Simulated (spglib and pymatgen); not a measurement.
## YCuTe$_{2}$ in P2/m

Space group P2/m (No. 10); a = 6.9074 Å, b = 4.3388 Å, c = 7.4944 Å, α = γ = 90.00°, β = 91.03°

```json
[
 {"atom": "Y", "site": "1a", "symmetry": "2/m", "x": "0.0000", "y": "0.0000", "z": "0.0000"},
 {"atom": "Y", "site": "1f", "symmetry": "2/m", "x": "0.0000", "y": "0.5000", "z": "0.5000"},
 {"atom": "Cu", "site": "2n", "symmetry": "m", "x": "0.6458", "y": "0.5000", "z": "0.1598"},
 {"atom": "Te", "site": "2m", "symmetry": "m", "x": "0.2630", "y": "0.0000", "z": "0.6666"},
 {"atom": "Te", "site": "2n", "symmetry": "m", "x": "0.2607", "y": "0.5000", "z": "0.1748"}
]
```

### Question
Do the factor-group analysis of the Γ-point phonons.

### Answer
Point group 2/m, 8 atoms in the primitive cell, 24 modes. Γ = 6Ag + 3Bg + 5Au + 10Bu. Acoustic: Au + 2Bu. IR active: 4Au + 8Bu. Raman active: 6Ag + 3Bg. Silent: none. (Labels as in phonopy's character tables, standard setting.)

Coordinates from mp-945184 of the Materials Project (computed, not measured). Worked out with spglib and pymatgen to 0.01 Å.
